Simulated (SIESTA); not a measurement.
Band structure of Be3Fe (P1, 4 atoms in the cell).

```
Be3Fe
1.0
    3.23900     0.00000     0.00000
    0.00000     3.23900     0.00000
    0.00000     0.00000     3.23900
Be Fe
3 1
Cartesian
  0.02054   1.61786   1.61752
  1.59493   0.02133   1.62936
  1.60456   1.62191  -0.02098
  0.01898  -0.02210   0.01310
```
Moments meant for the start (each program seeds them in its own way; μB, in the order of the atoms Be Be Be Fe): 0.0 0.0 0.0 4.0.

Method: GGA PBEsol, numerical atomic orbitals TZP, PseudoDojo PBEsol standard norm-conserving potentials (rewritten from UPF to PSML) in SIESTA.

Settings: XC.functional = GGA; XC.authors = PBEsol; potentials = PseudoDojo PBEsol standard; PAO.BasisSize = TZP; PAO.EnergyShift = 0.005 Ry; MeshCutoff = 350 Ry; kgrid.MonkhorstPack = 6 6 6; OccupationFunction = MP; OccupationMPOrder = 0; ElectronicTemperature = 2320.9 K; Spin = polarized; DM.InitSpin = [1 +0.00, 2 +0.00, 3 +0.00, 4 +4.00]; PAO.Polarization.NonPerturbative = true; MaxSCFIterations = 150.

The starting cell comes from a database of computed structures (which also holds hypothetical and non-ambient phases and stackings), without a prior relaxation at this level. Its atoms were displaced at random from the sites of space group no. 221. With one magnetic atom in the cell only a parallel order is possible. Values carry the incompleteness of an atom-centred basis.

Levels in eV from the Fermi level, bands 13 to 18 of the first spin channel:
| point | 13 | 14 | 15 | 16 | 17 | 18 |
|---|---|---|---|---|---|---|
| Γ | -1.67 | -0.86 | -0.85 | -0.85 | 7.42 | 8.93 |
| X | -1.63 | -1.58 | 3.76 | 3.77 | 4.13 | 4.15 |
| M | -2.60 | -1.68 | -0.87 | -0.25 | 5.51 | 7.87 |
| R | -2.98 | -2.98 | -1.61 | -1.61 | 4.48 | 4.49 |

Bands cross the Fermi level along this path, so the cell is metallic at this level.

Higher empty bands are left out: an atom-centred basis made for the valence describes them poorly.

The net moment of the cell came out as 1.66 μB.
